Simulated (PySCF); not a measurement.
Gas-phase reaction: 6 AlH2Cl ⇌ 4 AlH3 + Cl2 + 2 AlCl2

Computed with PySCF and rigid-rotor harmonic-oscillator thermochemistry at 1 bar. † marks an energy on the PBE0/def2-TZVP geometry and frequencies; other levels use their own. MP2 freezes the core. 6-31G* has spherical d functions here. Open shells (unrestricted): AlCl2 (multiplicity 2); the rest are closed-shell singlets. B3LYP is the form with VWN-RPA correlation. AlH2Cl, AlH3: computed as isolated molecules; such fragments, hydroxides, amides, oligomers or adducts are transient or little studied in the gas. MP2 isn't extrapolated to the basis-set limit.

HF/6-31G* gives ΔH°(298 K) = 743 kJ.

Task: What do MP2/def2-TZVPP†, B3LYP/6-31G*, LDA/def2-TZVP† give?

Result: MP2/def2-TZVPP†: 790 kJ; B3LYP/6-31G*: 746 kJ; LDA/def2-TZVP†: 754 kJ. For scale, ΔH°(298 K) is 743 kJ at this level, 783 kJ at ωB97M-V/def2-TZVP†, and runs from 714 to 843 kJ over the 20 levels computed († marks an energy on the PBE0/def2-TZVP geometry).
